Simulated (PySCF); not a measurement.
Gas-phase reaction: 2 TiCl₄ + O₂ + 2 TiOCl₂ + 4 H = 4 TiCl₃OH

Computed with PySCF and rigid-rotor harmonic-oscillator thermochemistry at 1 bar. † marks an energy on the PBE0/def2-TZVP geometry and frequencies; other levels use their own. MP2 freezes the core. Open shells (unrestricted): O₂ (multiplicity 3), H (multiplicity 2); the rest are closed-shell singlets. TiCl₃OH: computed as isolated molecules; such fragments, hydroxides, amides, oligomers or adducts are transient or little studied in the gas. MP2 isn't extrapolated to the basis-set limit. Warning, point group unlike the PBE0 one: TiOCl₂ (PBE/def2-SVP).

MP2/def2-TZVPP† gives ΔH°(298 K) = -1593 kJ.

Q: What do PBE/def2-SVP, PBE0/def2-TZVP, PBE0/def2-QZVP† give?

A: PBE/def2-SVP: -1651 kJ; PBE0/def2-TZVP: -1700 kJ; PBE0/def2-QZVP†: -1714 kJ. For scale, ΔH°(298 K) is -1593 kJ at this level, -1753 kJ at ωB97M-V/def2-TZVP†, and runs from -2393 to -1451 kJ over the 18 levels computed.
